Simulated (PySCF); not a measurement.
Gas-phase reaction: 2 SiCl3 + 2 SiF4 + Cl2 = 4 SiCl2F2

Method: PySCF energies plus ideal-gas RRHO corrections (1 bar). † marks an energy on the PBE0/def2-TZVP geometry and frequencies. MP2 freezes the core. Open shells (unrestricted): SiCl3 (multiplicity 2); the rest are closed-shell singlets. MP2 isn't extrapolated to the basis-set limit.

PBE0/def2-SVP† gives ΔH°(298 K) = -658 kJ.

Problem. What do MP2/def2-SVP†, BLYP/def2-TZVP†, LDA/def2-TZVP† give?

Solution. MP2/def2-SVP†: -692 kJ; BLYP/def2-TZVP†: -581 kJ; LDA/def2-TZVP†: -665 kJ. For scale, ΔH°(298 K) is -658 kJ at this level, -682 kJ at ωB97M-V/def2-TZVP†, and runs from -692 to -492 kJ over the 20 levels computed.
